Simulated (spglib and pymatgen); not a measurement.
A powder of Rb3AlF6 is cubic.

Simulated powder pattern, Cu Kα, λ = 1.54184 Å (kinematic, ideal powder, no thermal factors, no anomalous dispersion; the 18 strongest lines at most, above 1 %, up to 2θ = 90°):

```
2θ (°)  I/Imax (%)
------  ----------
17.37          1.6
28.54          100
33.61          8.7
35.15           15
40.81           40
44.66          9.5
45.88          1.1
50.56           34
53.86          3.1
59.08           22
62.08          1.1
66.91           22
69.72          1.3
70.64          2.5
74.30          6.5
81.43           23
84.06          2.8
88.42          3.2
```

Problem. Index the lines and give the lattice centring and cell parameters.

Solution. With 1/d² = (h² + k² + l²)/a², the values of sin²θ stand in the ratios 3 : 8 : 11 : 12 : 16 : 19 : 20 : 24 : 27 : 32 : 35 : 40 : 43 : 44 : 48 : 56 : 59 : 64. Centring F, a = b = c = 8.845 Å, α = β = γ = 90.00°. Lines: 17.37° (111), 28.54° (220), 33.61° (311), 35.15° (222), 40.81° (400), 44.66° (331), 45.88° (420), 50.56° (422), 53.86° (333)+(511), 59.08° (440), 62.08° (531), 66.91° (620), 69.72° (533), 70.64° (622), 74.30° (444), 81.43° (642), 84.06° (731)+(553), 88.42° (800). The structure behind the pattern has space group Fm-3m (No. 225); the lines alone need not fix it.

Coordinates from mp-1113633 of the Materials Project (computed, not measured). (spglib and pymatgen; tolerance 0.01 Å.)
